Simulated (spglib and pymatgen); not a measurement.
```
CELL_PARAMETERS angstrom
      0.00000     5.25572     5.25572
      5.25572     0.00000     5.25572
      5.25572     5.25572     0.00000
ATOMIC_POSITIONS crystal
  Nb 0.14715 0.55855 0.14715
  Nb 0.14715 0.14715 0.55855
  Nb 0.14715 0.14715 0.14715
  Nb 0.55855 0.14715 0.14715
  Ga 0.75000 0.75000 0.75000
  Se 0.88394 0.34818 0.88394
  Se 0.88394 0.88394 0.34818
  Se 0.88394 0.88394 0.88394
  Se 0.34818 0.88394 0.88394
  Se 0.84638 0.38454 0.38454
  Se 0.38454 0.84638 0.38454
  Se 0.38454 0.38454 0.84638
  Se 0.38454 0.38454 0.38454
```

Problem. Compute the reciprocal basis b1, b2, b3 (a_i·b_j = 2π δ_ij).

Solution. rows in 1/Å:
```
-0.5977   0.5977   0.5977
 0.5977  -0.5977   0.5977
 0.5977   0.5977  -0.5977
```

Zone volume 0.8543 Å⁻³.

Problem. How many irreducible k-points remain of a Γ-centred 6×6×6 mesh, with time reversal?

Solution. 16 of 216.

Problem. Give a standard band path and its points in this reciprocal basis.

Solution. One answer among several that fit: the path of Hinuma et al. (seekpath, lattice type cF2): Γ–X, X–U, K–Γ, Γ–L, L–W, W–X.

| point | k1 | k2 | k3 |
|---|---|---|---|
| Γ | 0.0000 | 0.0000 | 0.0000 |
| X | 0.5000 | 0.0000 | 0.5000 |
| U | 0.6250 | 0.2500 | 0.6250 |
| K | 0.3750 | 0.3750 | 0.7500 |
| L | 0.5000 | 0.5000 | 0.5000 |
| W | 0.5000 | 0.2500 | 0.7500 |

The structure is the DFT-relaxed one (GGA, GGA+U or r2SCAN) of Materials Project entry mp-15208. Worked out with spglib and pymatgen to 0.01 Å.
